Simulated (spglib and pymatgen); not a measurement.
## Ni2As3Pd4 in Amm2

```cif
data_As6Ni4Pd8
_chemical_formula_sum 'Ni4 As6 Pd8'
_space_group_name_H-M_alt 'Amm2'
_space_group_IT_number 38
_space_group_name_Hall 'A 2 -2'
_cell_length_a 3.72149
_cell_length_b 10.76538
_cell_length_c 6.66316
_cell_angle_alpha 90.000
_cell_angle_beta 90.000
_cell_angle_gamma 90.000
loop_
_atom_site_label
_atom_site_type_symbol
_atom_site_symmetry_multiplicity
_atom_site_Wyckoff_symbol
_atom_site_fract_x
_atom_site_fract_y
_atom_site_fract_z
_atom_site_occupancy
Ni1 Ni 4 d 0.00000 0.12743 0.13216 1
As1 As 2 b 0.50000 0.50000 0.51832 1
As2 As 4 d 0.00000 0.17145 0.48687 1
Pd1 Pd 2 a 0.00000 0.00000 0.74394 1
Pd2 Pd 4 e 0.50000 0.29660 0.30100 1
Pd3 Pd 2 b 0.50000 0.50000 0.89679 1
```

Problem. Do the factor-group analysis of the Γ-point phonons.

Solution. Point group mm2, 9 atoms in the primitive cell, 27 modes. Γ = 9A1 + 3A2 + 6B1 + 9B2. Acoustic: A1 + B1 + B2. IR active: 8A1 + 5B1 + 8B2. Raman active: 8A1 + 3A2 + 5B1 + 8B2. Silent: none. (Labels as in phonopy's character tables, standard setting.)

Problem. Which tensor components does the point group allow?

Solution. 
- Point group: mm2
- Centre of inversion: no
- Chiral (Sohncke) group: no
- Spontaneous polarisation: allowed, components z
- Dielectric tensor: 3 independent; non-zero ε11, ε22, ε33
- Piezoelectric tensor: 5 independent; non-zero d15, d24, d31, d32, d33
- Elastic tensor: 9 independent; non-zero C11, C12, C13, C22, C23, C33, C44, C55, C66

(Cartesian frame: a along x, b in the xy plane; Voigt indices.)

The structure is the DFT-relaxed one (GGA, GGA+U or r2SCAN) of Materials Project entry mp-1220078. (spglib and pymatgen; tolerance 0.01 Å.)
